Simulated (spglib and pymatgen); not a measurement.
Y4MgS7: one structure

An unreduced description of a crystal follows.

```cif
data_MgS7Y4
_chemical_formula_sum 'Mg1 S7 Y4'
_space_group_name_H-M_alt 'P 1'
_space_group_IT_number 1
_cell_length_a 14.59294
_cell_length_b 6.59004
_cell_length_c 12.61712
_cell_angle_alpha 163.194
_cell_angle_beta 50.592
_cell_angle_gamma 124.749
loop_
_space_group_symop_operation_xyz
  'x, y, z'
loop_
_atom_site_label
_atom_site_type_symbol
_atom_site_fract_x
_atom_site_fract_y
_atom_site_fract_z
_atom_site_occupancy
Mg1 Mg 0.91164 0.43317 0.27952 1
S1 S 0.27494 0.06987 0.99292 1
S2 S 0.54074 0.80407 0.10372 1
S3 S 0.98784 0.35697 0.81242 1
S4 S 0.84294 0.50187 0.72972 1
S5 S 0.71404 0.63077 0.62682 1
S6 S 0.13054 0.21427 0.91872 1
S7 S 0.43854 0.90627 0.52682 1
Y1 Y 0.29174 0.05307 0.32052 1
Y2 Y 0.05794 0.28687 0.36122 1
Y3 Y 0.49534 0.84947 0.81002 1
Y4 Y 0.69434 0.65047 0.30362 1
```

Q: Reduce this cell to its standard setting and name the space group.

A: Monoclinic, point group m, Pearson symbol mS24; the primitive cell holds 12 atoms. Sites, in one of the equivalent choices of origin:

Space group Cm (No. 8); a = 12.6171 Å, b = 3.8108 Å, c = 11.4993 Å, α = γ = 90.00°, β = 104.89°

```tsv
atom	site	symmetry	x	y	z
Y	2a	m	0.3076	0.0000	0.2043
Y	2a	m	0.1933	0.5000	0.8017
Y	2a	m	0.0002	0.0000	0.0053
Y	2a	m	0.3864	0.5000	0.5679
Mg	2a	m	0.1144	0.0000	0.4216
S	2a	m	0.2563	0.0000	0.6405
S	2a	m	0.2329	0.5000	0.3529
S	2a	m	0.1611	0.5000	0.0507
S	2a	m	0.3402	0.0000	0.9485
S	2a	m	0.4647	0.5000	0.2240
S	2a	m	0.0377	0.0000	0.7849
S	2a	m	0.0053	0.5000	0.4978
```

The structure is the DFT-relaxed one (GGA, GGA+U or r2SCAN) of Materials Project entry mp-1216098. (spglib and pymatgen; tolerance 0.01 Å.)
